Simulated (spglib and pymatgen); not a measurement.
Simulated powder pattern, Cu Kα1, λ = 1.54056 Å (kinematic, ideal powder, no thermal factors, no anomalous dispersion; the 14 strongest lines at most, above 1 %, up to 2θ = 90°):

| 2θ (°) | I/Imax (%) |
|---|---|
| 16.49 | 34 |
| 27.80 | 20 |
| 34.62 | 100 |
| 37.39 | 59 |
| 40.43 | 32 |
| 43.93 | 18 |
| 46.99 | 29 |
| 47.84 | 13 |
| 48.82 | 26 |
| 53.92 | 10 |
| 58.82 | 15 |
| 65.68 | 13 |
| 69.31 | 18 |
| 79.11 | 15 |

Task: To which candidate does the pattern belong?
A. Y3(B3Os4)2, Fmmm (No. 69), a = 5.5252 Å, b = 9.5793 Å, c = 17.6825 Å, α = β = γ = 90.00°
B. Nd(BOs)4, P4₂/n, origin choice 1 (No. 86), a = b = 7.5984 Å, c = 3.9956 Å, α = β = γ = 90.00°
C. Eu(BOs)4, P4₂/n, origin choice 1 (No. 86), a = b = 7.5866 Å, c = 4.0356 Å, α = β = γ = 90.00°
D. Nd(As3Os)4, Im-3 (No. 204), a = b = c = 8.5678 Å, α = β = γ = 90.00°

Result: B, Nd(BOs)4, P4₂/n, origin choice 1 (No. 86), a = b = 7.5984 Å, c = 3.9956 Å, α = β = γ = 90.00°

Other candidates: Eu(BOs)4, DFT-relaxed, Materials Project mp-1189309; Y3(B3Os4)2, DFT-relaxed, Materials Project mp-571209; Nd(As3Os)4, DFT-relaxed, Materials Project mp-1106351.

Structure: Materials Project mp-15323, relaxed with DFT. Analysis: spglib and pymatgen, 0.01 Å.
